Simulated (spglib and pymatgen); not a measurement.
Space group Pnma (No. 62); a = 12.829 Å, b = 8.624 Å, c = 8.119 Å, α = β = γ = 90.00°

| atom | site | symmetry | x | y | z |
|---|---|---|---|---|---|
| Gd | 4c | .m. | 0.0044 | 0.2500 | 0.4259 |
| In | 8d | 1 | 0.1718 | 0.0049 | 0.9489 |
| Cl | 4c | .m. | 0.1816 | 0.2500 | 0.6050 |
| Cl | 8d | 1 | 0.0710 | 0.5453 | 0.3353 |
| Cl | 4c | .m. | 0.0086 | 0.2500 | 0.0872 |
| Cl | 4c | .m. | 0.2990 | 0.2500 | 0.1564 |

### Question
List all atoms of the conventional cell.

### Answer
32 atoms, in fractional coordinates:

| atom | x | y | z |
|---|---|---|---|
| Gd | 0.0044 | 0.2500 | 0.4259 |
| Gd | 0.4956 | 0.7500 | 0.9259 |
| Gd | 0.5044 | 0.2500 | 0.0741 |
| Gd | 0.9956 | 0.7500 | 0.5741 |
| In | 0.1718 | 0.0049 | 0.9489 |
| In | 0.1718 | 0.4951 | 0.9489 |
| In | 0.3282 | 0.5049 | 0.4489 |
| In | 0.3282 | 0.9951 | 0.4489 |
| In | 0.6718 | 0.0049 | 0.5511 |
| In | 0.6718 | 0.4951 | 0.5511 |
| In | 0.8282 | 0.5049 | 0.0511 |
| In | 0.8282 | 0.9951 | 0.0511 |
| Cl | 0.1816 | 0.2500 | 0.6050 |
| Cl | 0.3184 | 0.7500 | 0.1050 |
| Cl | 0.6816 | 0.2500 | 0.8950 |
| Cl | 0.8184 | 0.7500 | 0.3950 |
| Cl | 0.0710 | 0.5453 | 0.3353 |
| Cl | 0.0710 | 0.9547 | 0.3353 |
| Cl | 0.4290 | 0.0453 | 0.8353 |
| Cl | 0.4290 | 0.4547 | 0.8353 |
| Cl | 0.5710 | 0.5453 | 0.1647 |
| Cl | 0.5710 | 0.9547 | 0.1647 |
| Cl | 0.9290 | 0.0453 | 0.6647 |
| Cl | 0.9290 | 0.4547 | 0.6647 |
| Cl | 0.0086 | 0.2500 | 0.0872 |
| Cl | 0.4914 | 0.7500 | 0.5872 |
| Cl | 0.5086 | 0.2500 | 0.4128 |
| Cl | 0.9914 | 0.7500 | 0.9128 |
| Cl | 0.2010 | 0.7500 | 0.6564 |
| Cl | 0.2990 | 0.2500 | 0.1564 |
| Cl | 0.7010 | 0.7500 | 0.8436 |
| Cl | 0.7990 | 0.2500 | 0.3436 |

The structure is the DFT-relaxed one (GGA, GGA+U or r2SCAN) of Materials Project entry mp-1212862. (spglib and pymatgen; tolerance 0.01 Å.)
